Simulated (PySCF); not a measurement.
Gas-phase reaction: HSiNH₂ + 5 SiH₃ = NH₃ + 3 Si₂H₅

Computed with PySCF and rigid-rotor harmonic-oscillator thermochemistry at 1 bar. † marks an energy on the PBE0/def2-TZVP geometry and frequencies; other levels use their own. MP2 freezes the core. 6-31G* has spherical d functions here. Open shells (unrestricted): SiH₃ (multiplicity 2), Si₂H₅ (multiplicity 2); the rest are closed-shell singlets. B3LYP is the form with VWN-RPA correlation. HSiNH₂, Si₂H₅: computed as isolated molecules; such fragments, hydroxides, amides, oligomers or adducts are transient or little studied in the gas. MP2 isn't extrapolated to the basis-set limit.

MP2/def2-SVP† gives ΔH°(298 K) = -406 kJ.

What do ωB97M-V/def2-TZVP†, B3LYP/6-31G*, B3LYP/def2-TZVP† give?

ωB97M-V/def2-TZVP†: -445 kJ; B3LYP/6-31G*: -409 kJ; B3LYP/def2-TZVP†: -411 kJ. For scale, ΔH°(298 K) is -406 kJ at this level, -445 kJ at ωB97M-V/def2-TZVP†, and runs from -519 to -323 kJ over the 20 levels computed.
